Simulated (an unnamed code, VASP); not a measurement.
**BaCaAsF in two plane-wave programs**

One calculation is typed for both programs; each brings its own data sets and cutoff. How far apart do they land? The cell is invented: As first built, before any earlier steps moved the atoms: it takes the BaCdAsF structure with some of its atoms replaced by other elements, volume scaled by an estimate. It may not be a known or stable phase. The cell comes out of the VASP series on this material, whose earlier steps may have relaxed, scaled or displaced it; both programs get it as it stands.

Program: the unnamed code. Level of theory: plane waves, with VASP 6.6.1 beside it; relaxation of cell and atoms at PBE. Results are calculated unless marked as measured.

**1. Set-up**

Symmetry: P4/nmm, No. 129, tetragonal system. Conventional cell: a = 4.755 Å, b = 4.755 Å, c = 9.726 Å, α = 90.00°, β = 90.00°, γ = 90.00°. Nearest to Ba lie 4 F at 2.72 Å and 4 As at 3.83 Å. Nearest to As lie 4 Ca at 2.93 Å and 4 Ba at 3.83 Å. Nearest to Ca lie 4 As at 2.93 Å. Nearest to F lie 4 Ba at 2.72 Å. As first built, before any earlier steps moved the atoms: sites of the BaCdAsF structure (space group 129) filled with other elements, volume scaled by an estimate. Farther neighbours and most contacts between anions are not listed.

Coordinates:

```xyz
8
Lattice="4.7553 0.0000 0.0000 0.0000 4.7553 0.0000 0.0000 0.0000 9.7256" Properties=species:S:1:pos:R:3 pbc="T T T"
Ba    0.0000    2.3777    8.4082
Ba    2.3777    0.0000    1.3174
As    0.0000    2.3777    3.1464
As    2.3777    0.0000    6.5793
Ca    2.3777    2.3777    4.8628
Ca    0.0000    0.0000    4.8628
F     2.3777    2.3777    0.0000
F     0.0000    0.0000    0.0000
```

**2. VASP: relaxation of cell and atoms, PBE**

The relaxed volume is the usual yardstick between codes: its relative difference is about their pressure difference at one cell divided by the bulk modulus.

Lines of VASP's logs that name or quote its potential files are left out.

Input file INCAR:

```
SYSTEM = BaCaAsF
PREC = Accurate
ENCUT = 520
EDIFF = 1E-06
NELM = 100
ISMEAR = -1
SIGMA = 0.05
LREAL = .FALSE.
ALGO = Normal
GGA = PE
LORBIT = 11
LWAVE = .FALSE.
LCHARG = .FALSE.
KPAR = 4
IBRION = 2
NSW = 60
ISIF = 3
EDIFFG = -0.01
```

Input file POSCAR:

```
BaCaAsF
1.0
    4.7553240964      0.0000000000      0.0000000000
    0.0000000000      4.7553240964      0.0000000000
    0.0000000000      0.0000000000      9.7256156973
Ba As Ca F
2 2 2 2
Direct
    0.0000000000      0.5000000000      0.8645425976
    0.5000000000      0.0000000000      0.1354574024
    0.0000000000      0.5000000000      0.3235118332
    0.5000000000      0.0000000000      0.6764881668
    0.5000000000      0.5000000000      0.5000000000
    0.0000000000      0.0000000000      0.5000000000
    0.5000000000      0.5000000000      0.0000000000
    0.0000000000      0.0000000000      0.0000000000
```

Input file KPOINTS:

```
Automatic mesh
0
Gamma
6 6 3
0 0 0
```

PAW data sets: Ba_sv, As, Ca_sv and F (PBE family, release 64).

Started as:

```console
$ mpirun -np 4 vasp_std
```

Numbers of over 12 decimals in the logs are rounded to 6 here.

The program printed:

```text
[banner, memory and clock lines left out]
running    4 mpi-ranks, on    1 nodes
 distrk:  each k-point on    1 cores,    4 groups
 distr:  one band on    1 cores,    1 groups

 POSCAR found type information on POSCAR BaAsCaF
 POSCAR found :  4 types and       8 ions
 LDA part: xc-table for (Slater+PW92), standard interpolation
 POSCAR, INCAR and KPOINTS ok, starting setup
 FFT: planning ... GRIDC
 FFT: planning ... GRID_SOFT
 FFT: planning ... GRID
 WAVECAR not read
 entering main loop
       N       E                     dE             d eps       ncg     rms          rms(c)
DAV:   1     0.576932212396E+03    0.57693E+03   -0.29497E+04  1520   0.152E+03
DAV:   2     0.998601064382E+01   -0.56695E+03   -0.55239E+03  1976   0.378E+02
DAV:   3    -0.371407460929E+02   -0.47127E+02   -0.46799E+02  1992   0.107E+02
DAV:   4    -0.403286213541E+02   -0.31879E+01   -0.31810E+01  2616   0.208E+01
DAV:   5    -0.403974416010E+02   -0.68820E-01   -0.68804E-01  1988   0.274E+00    0.103E+01
DAV:   6    -0.376138605326E+02    0.27836E+01   -0.12756E+01  1826   0.149E+01    0.521E+00
DAV:   7    -0.375540972913E+02    0.59763E-01   -0.13755E+00  2068   0.492E+00    0.277E+00
DAV:   8    -0.375500232124E+02    0.40741E-02   -0.21775E-01  1832   0.267E+00    0.690E-01
DAV:   9    -0.375545667751E+02   -0.45436E-02   -0.48611E-02  1784   0.102E+00    0.215E-01
DAV:  10    -0.375566928153E+02   -0.21260E-02   -0.63380E-03  2000   0.388E-01    0.108E-01
DAV:  11    -0.375571112655E+02   -0.41845E-03   -0.71375E-04  2120   0.109E-01    0.464E-02
DAV:  12    -0.375572433033E+02   -0.13204E-03   -0.36017E-04  2000   0.971E-02    0.202E-02
DAV:  13    -0.375572428389E+02    0.46438E-06   -0.72269E-05  1760   0.364E-02    0.456E-03
DAV:  14    -0.375572422656E+02    0.57332E-06   -0.79583E-06  1778   0.128E-02
   1 F= -.37557242E+02 E0= -.37557242E+02  d E =-.375572E+02
[...]
2 F= -.37557617E+02 E0= -.37557617E+02  d E =-.374509E-03
[...]
3 F= -.37557617E+02 E0= -.37557617E+02  d E =-.374889E-03
[...]
4 F= -.37557680E+02 E0= -.37557680E+02  d E =-.632455E-04
 ZBRENT: can't locate minimum, use default step
 trial-energy change:   -0.000063  1 .order   -0.000062   -0.000069   -0.000054
 step:   3.9422(harm=  4.4715)  dis= 0.00343  next Energy=   -37.557775 (dE=-0.157E-03)
 bond charge predicted
       N       E                     dE             d eps       ncg     rms          rms(c)
DAV:   1    -0.375579680655E+02   -0.28722E-03   -0.43871E-02  1532   0.112E+00    0.117E-01
DAV:   2    -0.375578527549E+02    0.11531E-03   -0.11772E-03  1728   0.169E-01    0.637E-02
DAV:   3    -0.375577745687E+02    0.78186E-04   -0.13012E-04  2120   0.649E-02    0.164E-02
DAV:   4    -0.375577705814E+02    0.39873E-05   -0.19017E-05  2062   0.208E-02    0.596E-03
DAV:   5    -0.375577697287E+02    0.85269E-06   -0.11273E-06  1136   0.655E-03
   5 F= -.37557770E+02 E0= -.37557770E+02  d E =-.152574E-03
 curvature:  -2.37 expect dE=-0.104E-04 dE for cont linesearch -0.195E-05
 trial: gam=-0.03970 g(F)=  0.171E-05 g(S)=  0.269E-05 ort = 0.793E-05 (trialstep = 0.158E+01)
 search vector abs. value=  0.389E-05
 reached required accuracy - stopping structural energy minimisation
```

Hardware: 4 MPI ranks of Intel Xeon Platinum 8375C at 2.90GHz (Ice Lake), shared host.

From OUTCAR (step 2):

```text
ion  position               nearest neighbor table
   1  0.000  0.500  0.865-   7 2.72   8 2.72   8 2.72   7 2.72   4 3.83   4 3.83   4 3.83   4 3.83
                             2 4.27   2 4.27   2 4.27   2 4.27
   2  0.500  0.000  0.135-   7 2.72   8 2.72   7 2.72   8 2.72   3 3.83   3 3.83   3 3.83   3 3.83
                             1 4.27   1 4.27   1 4.27   1 4.27
   3  0.000  0.500  0.324-   5 2.93   6 2.93   6 2.93   5 2.93   2 3.83   2 3.83   2 3.83   2 3.83

  LATTYP: Found a simple tetragonal cell.
 ALAT       =     4.7553240964
 C/A-ratio  =     2.0452056474

 Subroutine GETGRP returns: Found 16 space group operations
 (whereof  8 operations were pure point group operations)

The static configuration has the point symmetry D_2d.
 The point group associated with its full space group is D_4h.

 Found     20 irreducible k-points:

   k-points           NKPTS =     20   k-points in BZ     NKDIM =     20   number of bands    NBANDS=     38

   dimension x,y,z NGX =    36 NGY =   36 NGZ =   72
   dimension x,y,z NGXF=    72 NGYF=   72 NGZF=  144

   ENCUT  =  520.0 eV  38.22 Ry    6.18 a.u.   8.84  8.84 18.08*2*pi/ulx,y,z

   NELECT =      64.0000    total number of electrons

 k-points in reciprocal lattice and weights: Automatic mesh
   0.00000000  0.00000000  0.00000000       0.009
   0.16666667  0.00000000  0.00000000       0.037
   0.33333333  0.00000000  0.00000000       0.037
   0.50000000  0.00000000  0.00000000       0.019
   0.16666667  0.16666667  0.00000000       0.037
   0.33333333  0.16666667  0.00000000       0.074
   0.50000000  0.16666667  0.00000000       0.037
   0.33333333  0.33333333  0.00000000       0.037
   0.50000000  0.33333333  0.00000000       0.037
[...]
0.50000000  0.33333333  0.33333333       0.074
   0.50000000  0.50000000  0.33333333       0.019

 average (electrostatic) potential at core
       1 -37.6849       2 -37.6849       3 -50.5445       4 -50.5445       5 -46.8165
       6 -46.8165       7 -77.6007       8 -77.6007

 E-fermi :   2.6325

 k-point     1 :       0.0000    0.0000    0.0000
  band No.  band energies     occupation
    ...
     28       1.0860      2.00000
     29       1.5115      2.00000
     30       1.5115      2.00000
     31       1.8640      2.00000
     32       1.8640      2.00000
     33       3.6328      0.00000
     34       3.7554      0.00000
     35       4.3391      0.00000
     36       4.6801      0.00000
     37       5.5595      0.00000
    ...

 k-point     2 :       0.1667    0.0000    0.0000
  band No.  band energies     occupation
    ...
     28       1.0715      2.00000
     29       1.1873      2.00000
     30       1.5443      2.00000
     31       1.5863      2.00000
     32       1.8490      2.00000
     33       3.7295      0.00000
     34       4.3514      0.00000
     35       4.4298      0.00000
     36       5.0500      0.00000
     37       5.5699      0.00000
    ...

 k-point     3 :       0.3333    0.0000    0.0000
  band No.  band energies     occupation
    ...
     28       0.6997      2.00000
     29       1.1596      2.00000
     30       1.5074      2.00000
     31       1.6282      2.00000
     32       1.8032      2.00000
     33       4.0120      0.00000
     34       4.6975      0.00000
     35       4.8792      0.00000
     36       5.2327      0.00000
     37       5.5303      0.00000
    ...

  Total        0.0070788      0.0070788     -0.0186118      0.0000000      0.0000000     -0.0000000
  in kB        0.0513707      0.0513707     -0.1350652      0.0000000      0.0000000     -0.0000000
  external PRESSURE =      -0.0107746 kB  Pullay stress =       0.0000000 kB

  energy-cutoff  :      520.00
  volume of cell :      220.78
      direct lattice vectors                 reciprocal lattice vectors
     4.765750637  0.000000000 -0.000000000     0.209830534  0.000000000 -0.000000000
     0.000000000  4.765750637  0.000000000     0.000000000  0.209830534  0.000000000
     0.000000000  0.000000000  9.720575382     0.000000000  0.000000000  0.102874569

 POSITION                                       TOTAL-FORCE (eV/Angst)
 -----------------------------------------------------------------------------------
      0.00000      2.38288      8.40645         0.000000     -0.000000      0.003285
      2.38288      0.00000      1.31412        -0.000000      0.000000     -0.003285
      4.76575      2.38288      3.14825        -0.000000     -0.000000     -0.002633
      2.38288      0.00000      6.57233         0.000000      0.000000      0.002633
      2.38288      2.38288      4.86029         0.000000      0.000000      0.000000
      0.00000      0.00000      4.86029         0.000000     -0.000000      0.000000
      2.38288      2.38288      0.00000        -0.000000     -0.000000      0.000000
      0.00000      0.00000      0.00000         0.000000      0.000000      0.000000
 -----------------------------------------------------------------------------------
    total drift:                                0.000000      0.000000      0.000000

  FREE ENERGIE OF THE ION-ELECTRON SYSTEM (eV)
  ---------------------------------------------------
  free  energy   TOTEN  =       -37.5577697287 eV

  energy  without entropy=      -37.5577695727  energy(sigma->0) =      -37.55776965

 reached required accuracy - stopping structural energy minimisation

 total charge
# of ion       s       p       d       tot
------------------------------------------
    1        1.999   5.621   0.203   7.823
    2        1.999   5.621   0.203   7.823
    3        1.206   1.578   0.004   2.788
    4        1.206   1.578   0.004   2.788
    5        2.063   5.857   0.276   8.196
    6        2.063   5.857   0.276   8.196
    7        1.735   4.347   0.000   6.082
    8        1.735   4.347   0.000   6.082
--------------------------------------------------
tot         14.006  34.809   0.965  49.780

[... 3 further parts left out ...]
```

Harder data sets than Ba_sv exist (the GW ones), and pressures, volumes and forces can shift noticeably with them.

(Part 1 of 2 ends here.)

[Lines on the potential files, build, host, timing and source positions are cut from VASP's logs without a mark.]

[Logs are printed without paths, hosts, clocks, repeated set-up lines and the standing remarks that a program may print on its own settings, such as how far it seeks lower states.]

[Hosts, paths, dates, database ids (printed as entryN), source tags and the programs' standing remarks are cut or masked in the printed files.]
